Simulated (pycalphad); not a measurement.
An equivalent pycalphad script:

```python
from pycalphad import Database, equilibrium, calculate, variables as v
import numpy as np
db = Database('COST507.tdb')
comps = ['MG', 'LI', 'AL', 'VA']
phases = ['AL12MG17', 'AL2LI3', 'AL4LI9', 'ALLI', 'ALLIMG_TAU', 'ALMG_BETA', 'ALMG_EPS', 'ALMG_GAMMA', 'BCC_A2', 'FCC_A1', 'HCP_A3', 'LIQUID']
eq = equilibrium(db, comps, phases, {v.X('LI'): 0.0607, v.X('AL'): 0.006, v.T: np.arange(1050, 349, -20), v.P: 101325, v.N: 1}, output=['HM', 'SM'])
```

Source of the numbers: pycalphad with the COST 507 light-alloy database (1999); pressure 1 atm. The data set is of 1999 and partly superseded. Phase fractions are per mole of atoms. Diffusion is slow at the low end, where real alloys seldom reach equilibrium.

Results at three of the temperatures:

```
T = 990.00 K, P = 101325 Pa, N = 1 mol of atoms
G = -48757 J/mol, H = 27640 J/mol, S = 77.17 J/(mol K)  (SER reference)
chemical potentials (J/mol): Mg -46927, Li -73235, Al -85899
phase             fraction      x(Mg)      x(Li)      x(Al)
LIQUID              1.0000     0.9333     0.0607     0.0060
```

```
T = 750.00 K, P = 101325 Pa, N = 1 mol of atoms
G = -32617 J/mol, H = 12040 J/mol, S = 59.54 J/(mol K)  (SER reference)
chemical potentials (J/mol): Mg -31257, Li -51509, Al -53038
phase             fraction      x(Mg)      x(Li)      x(Al)
HCP_A3              1.0000     0.9333     0.0607     0.0060
```

```
T = 730.00 K, P = 101325 Pa, N = 1 mol of atoms
G = -31434 J/mol, H = 11446 J/mol, S = 58.74 J/(mol K)  (SER reference)
chemical potentials (J/mol): Mg -30101, Li -49986, Al -51106
phase             fraction      x(Mg)      x(Li)      x(Al)
HCP_A3              1.0000     0.9333     0.0607     0.0060
```

Changes of the phase set, refined by bisection:

```json
[
 {"T (K)": "906.8", "phases above": "liquid", "phases below": "hcp + liquid"},
 {"T (K)": "893.8", "phases above": "hcp + liquid", "phases below": "hcp"},
 {"T (K)": "510.1", "phases above": "hcp", "phases below": "ALLI + hcp"}
]
```

Database names, with the compositions (at.%) that they take in these runs: ALLI: Li 50 Al 48 Mg 2. HCP_A3 is hcp.
